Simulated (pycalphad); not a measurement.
An equivalent pycalphad script:

```python
from pycalphad import Database, equilibrium, calculate, variables as v
import numpy as np
db = Database('COST507.tdb')
comps = ['NI', 'CU', 'VA']
phases = ['FCC_A1', 'LIQUID']
eq = equilibrium(db, comps, phases, {v.X('CU'): 0.858, v.T: np.arange(1950, 499, -75), v.P: 101325, v.N: 1}, output=['HM', 'SM'])
```

CALPHAD calculation (pycalphad, COST 507 light-alloy database (1999)), 1 atm. The data set is of 1999 and partly superseded. Amounts are mole fractions of atoms. Diffusion is slow at the low end, where real alloys seldom reach equilibrium.

Results at three of the temperatures:

```
T = 1275.00 K, P = 101325 Pa, N = 1 mol of atoms
G = -67991 J/mol, H = 28212 J/mol, S = 75.45 J/(mol K)  (SER reference)
chemical potentials (J/mol): Ni -76038, Cu -66659
phase             fraction      x(Ni)      x(Cu)
FCC_A1              1.0000     0.1420     0.8580
```

```
T = 1125.00 K, P = 101325 Pa, N = 1 mol of atoms
G = -56949 J/mol, H = 23724 J/mol, S = 71.71 J/(mol K)  (SER reference)
chemical potentials (J/mol): Ni -63153, Cu -55922
phase             fraction      x(Ni)      x(Cu)
FCC_A1              1.0000     0.1420     0.8580
```

```
T = 525.00 K, P = 101325 Pa, N = 1 mol of atoms
G = -19619 J/mol, H = 6866 J/mol, S = 50.45 J/(mol K)  (SER reference)
chemical potentials (J/mol): Ni -19054, Cu -19712
phase             fraction      x(Ni)      x(Cu)
FCC_A1              1.0000     0.1420     0.8580
```

Changes of the phase set, refined by bisection:

```
T (K)      phases above     phases below
------  ---------------  ---------------
1438.2           LIQUID  FCC_A1 + LIQUID
1412.0  FCC_A1 + LIQUID           FCC_A1
```

FCC_A1 is fcc.
